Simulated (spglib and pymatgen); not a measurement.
This cell was written in a non-standard basis with a shifted origin.

```xyz
30
Lattice="-3.0450 0.9718 10.8118 9.1026 2.1770 -4.0531 -3.6332 1.5337 -11.7452" Properties=species:S:1:pos:R:3 pbc="T T T"
Cd     2.2346     3.1222    -3.1314
Cd     3.2188     2.9360   -10.9871
Cd     5.5555     1.8217    -2.6308
Cd     3.5310     2.7029     0.2575
Ge     0.4322     1.4961     5.5261
Ge    -0.4483     0.8514    -3.8463
Ge     1.1049     0.4744    -1.0574
Ge    -1.1209     1.8732     2.7372
Ge    -1.1435     2.0617    -8.5433
Ge    -2.5057     1.8196    -1.5221
Na     4.7125     2.7755    -7.9308
Na     0.7408     3.2828    -6.1877
O     -0.6003     2.4246     4.3771
O      2.2902     4.5474    -4.9304
O      2.2162     1.5188     1.7630
O      3.6276     1.4183    -3.7953
O      5.4589     3.1062     1.4220
O      7.4922     2.3711    -1.2816
O      0.1181     2.4827     1.6237
O     -1.5985     2.9939    -7.0751
O      6.8704     3.0058    -4.1363
O      0.1643     2.4859    -4.0398
O     -2.0507     0.8873    -2.9904
O      5.2891     3.5724   -10.0787
O      0.6137     2.0902    -8.2948
O     -4.2629     1.7911    -1.7706
O      4.2005     3.6055    -1.8441
O      1.5944     2.1534    -1.0917
O      1.2529     2.4528   -12.2744
O     -2.4607     0.8948     8.1146
```

Problem. What is the symmetry of this crystal? Give space group, standard cell and sites.

Solution. Triclinic, point group -1, Pearson symbol aP30; the primitive cell holds 30 atoms. Sites, in one of the equivalent choices of origin:

Space group P-1 (No. 2); a = 7.194 Å, b = 7.257 Å, c = 8.142 Å, α = 93.96°, β = 102.70°, γ = 90.22°

| atom | site | symmetry | x | y | z |
|---|---|---|---|---|---|
| Na | 2i | 1 | 0.2619 | 0.3525 | 0.5615 |
| Cd | 2i | 1 | 0.4107 | 0.8586 | 0.1470 |
| Cd | 2i | 1 | 0.0895 | 0.1330 | 0.8516 |
| Ge | 2i | 1 | 0.4083 | 0.3472 | 0.2096 |
| Ge | 2i | 1 | 0.0529 | 0.6484 | 0.7932 |
| Ge | 2i | 1 | 0.7387 | 0.1417 | 0.4595 |
| O | 2i | 1 | 0.3888 | 0.1604 | 0.0587 |
| O | 2i | 1 | 0.8918 | 0.1693 | 0.0494 |
| O | 2i | 1 | 0.5293 | 0.2813 | 0.4153 |
| O | 2i | 1 | 0.0798 | 0.7098 | 0.5894 |
| O | 2i | 1 | 0.2051 | 0.8962 | 0.3261 |
| O | 2i | 1 | 0.2921 | 0.0607 | 0.6756 |
| O | 2i | 1 | 0.5135 | 0.5624 | 0.1858 |
| O | 2i | 1 | 0.1738 | 0.4410 | 0.8433 |
| O | 2i | 1 | 0.1920 | 0.4170 | 0.2662 |

Structure: Materials Project mp-727792, relaxed with DFT. (spglib and pymatgen; tolerance 0.01 Å.)
